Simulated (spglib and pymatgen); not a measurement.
Space group Cmmm (No. 65); a = 13.244 Å, b = 19.940 Å, c = 4.047 Å, α = 90.00°, β = 90.00°, γ = 90.00°

```
atom  site  symmetry       x       y       z
----  ----  --------  ------  ------  ------
Y       4g       2mm  0.3014  0.0000  0.0000
Y       4i       m2m  0.0000  0.3673  0.0000
Mg      4i       m2m  0.0000  0.1647  0.0000
Mg      8p       ..m  0.2451  0.1681  0.0000
Mg      8q       ..m  0.1305  0.0803  0.5000
Mg      8q       ..m  0.1200  0.2551  0.5000
Mg      2a       mmm  0.0000  0.0000  0.0000
Mg      2c       mmm  0.0000  0.5000  0.5000
Cu      8q       ..m  0.3407  0.1054  0.5000
```

Problem. List all atoms of the conventional cell.

Solution. 48 atoms, in fractional coordinates:

```csv
atom,x,y,z
Y,0.1986,0.5000,0.0000
Y,0.3014,0.0000,0.0000
Y,0.6986,0.0000,0.0000
Y,0.8014,0.5000,0.0000
Y,0.0000,0.3673,0.0000
Y,0.0000,0.6327,0.0000
Y,0.5000,0.1327,0.0000
Y,0.5000,0.8673,0.0000
Mg,0.0000,0.1647,0.0000
Mg,0.0000,0.8353,0.0000
Mg,0.5000,0.3353,0.0000
Mg,0.5000,0.6647,0.0000
Mg,0.2451,0.1681,0.0000
Mg,0.2451,0.8319,0.0000
Mg,0.2549,0.3319,0.0000
Mg,0.2549,0.6681,0.0000
Mg,0.7451,0.3319,0.0000
Mg,0.7451,0.6681,0.0000
Mg,0.7549,0.1681,0.0000
Mg,0.7549,0.8319,0.0000
Mg,0.1305,0.0803,0.5000
Mg,0.1305,0.9197,0.5000
Mg,0.3695,0.4197,0.5000
Mg,0.3695,0.5803,0.5000
Mg,0.6305,0.4197,0.5000
Mg,0.6305,0.5803,0.5000
Mg,0.8695,0.0803,0.5000
Mg,0.8695,0.9197,0.5000
Mg,0.1200,0.2551,0.5000
Mg,0.1200,0.7449,0.5000
Mg,0.3800,0.2449,0.5000
Mg,0.3800,0.7551,0.5000
Mg,0.6200,0.2449,0.5000
Mg,0.6200,0.7551,0.5000
Mg,0.8800,0.2551,0.5000
Mg,0.8800,0.7449,0.5000
Mg,0.0000,0.0000,0.0000
Mg,0.5000,0.5000,0.0000
Mg,0.0000,0.5000,0.5000
Mg,0.5000,0.0000,0.5000
Cu,0.1593,0.3946,0.5000
Cu,0.1593,0.6054,0.5000
Cu,0.3407,0.1054,0.5000
Cu,0.3407,0.8946,0.5000
Cu,0.6593,0.1054,0.5000
Cu,0.6593,0.8946,0.5000
Cu,0.8407,0.3946,0.5000
Cu,0.8407,0.6054,0.5000
```

Coordinates from mp-570765 of the Materials Project (computed, not measured). By spglib and pymatgen, symprec 0.01 Å.
